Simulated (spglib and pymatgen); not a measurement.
# HoCo₃Cu₂ in P6/mmm

Space group P6/mmm (No. 191); a = b = 4.8817 Å, c = 4.0679 Å, α = β = 90.00°, γ = 120.00°

```tsv
atom	site	symmetry	x	y	z
Ho	1a	6/mmm	0.0000	0.0000	0.0000
Co	3g	mmm	0.5000	0.5000	0.5000
Cu	2c	-6m2	0.3333	0.6667	0.0000
```

Problem. How many optical modes are there at Γ, of which symmetry, and which show in IR and Raman spectra?

Solution. Point group 6/mmm, 6 atoms in the primitive cell, 18 modes. Γ = B1g + E2g + 3A2u + B1u + B2u + 4E1u + E2u. Acoustic: A2u + E1u. IR active: 2A2u + 3E1u. Raman active: E2g. Silent: B1g + B1u + B2u + E2u. (Labels as in phonopy's character tables, standard setting.)

The structure is the DFT-relaxed one (GGA, GGA+U or r2SCAN) of Materials Project entry mp-1018723. By spglib and pymatgen, symprec 0.01 Å.
